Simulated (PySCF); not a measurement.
Gas-phase reaction: 3 CH2CHF + 3 C2H6 = 3 C2H5F + 2 C3H6 (cyclic)

Computed with PySCF and rigid-rotor harmonic-oscillator thermochemistry at 1 bar. † marks an energy on the PBE0/def2-TZVP geometry and frequencies; other levels use their own. MP2 and CCSD(T) freeze the core. 6-31G* has spherical d functions here. All species are closed-shell singlets. B3LYP is the form with VWN-RPA correlation. MP2 isn't extrapolated to the basis-set limit. CCSD(T) isn't extrapolated to the basis-set limit.

```
level                ΔH°(298 K), kJ
-------------------  --------------
B3LYP/6-31G*                    ___
CCSD(T)/def2-TZVPP†             -29
HF/6-31G*                       -24
HF/def2-TZVP†                   ___
MP2/def2-SVP†                   -61
MP2/def2-TZVPP†                 -59
PBE/def2-SVP                    ___
PBE0/def2-SVP†                  ___
r2SCAN/def2-TZVP†               -39
LDA/def2-TZVP†                  -92
```

Problem. Fill in the missing entries.

Solution. 
- B3LYP/6-31G*, ΔH°(298 K), kJ: -7
- HF/def2-TZVP†, ΔH°(298 K), kJ: -6
- PBE/def2-SVP, ΔH°(298 K), kJ: -38
- PBE0/def2-SVP†, ΔH°(298 K), kJ: -72
